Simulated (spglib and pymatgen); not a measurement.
## KV5Se8: a form to analyse

```
CELL_PARAMETERS angstrom
      9.29844    -1.84985     0.00000
      9.29844     1.84985     0.00000
     -2.24316     0.00000     8.67801
ATOMIC_POSITIONS crystal
  K  0.50000 0.50000 0.00000
  V  0.00000 0.00000 0.50000
  V  0.65073 0.65073 0.48017
  V  0.34927 0.34927 0.51983
  V  0.71276 0.71276 0.85044
  V  0.28724 0.28724 0.14956
  Se 0.57371 0.57371 0.66721
  Se 0.42629 0.42629 0.33279
  Se 0.08487 0.08487 0.31528
  Se 0.91513 0.91513 0.68472
  Se 0.16154 0.16154 0.98841
  Se 0.83846 0.83846 0.01159
  Se 0.23901 0.23901 0.65750
  Se 0.76099 0.76099 0.34250
```

Write the same structure as an XYZ file.


```xyz
14
Lattice="9.2984 -1.8498 0.0000 9.2984 1.8498 0.0000 -2.2432 0.0000 8.6780" Properties=species:S:1:pos:R:3 pbc="T T T"
K      9.2984     0.0000     0.0000
V     -1.1216     0.0000     4.3390
V     11.0245     0.0000     4.1669
V      5.3293     0.0000     4.5111
V     11.3474     0.0000     7.3801
V      5.0063     0.0000     1.2979
Se     9.1726     0.0000     5.7901
Se     7.1812     0.0000     2.8880
Se     0.8711     0.0000     2.7360
Se    15.4826     0.0000     5.9420
Se     0.7870     0.0000     8.5774
Se    15.5668     0.0000     0.1006
Se     2.9700     0.0000     5.7058
Se    13.3838     0.0000     2.9722
```

The structure is the DFT-relaxed one (GGA, GGA+U or r2SCAN) of Materials Project entry mp-973666. (spglib and pymatgen; tolerance 0.01 Å.)
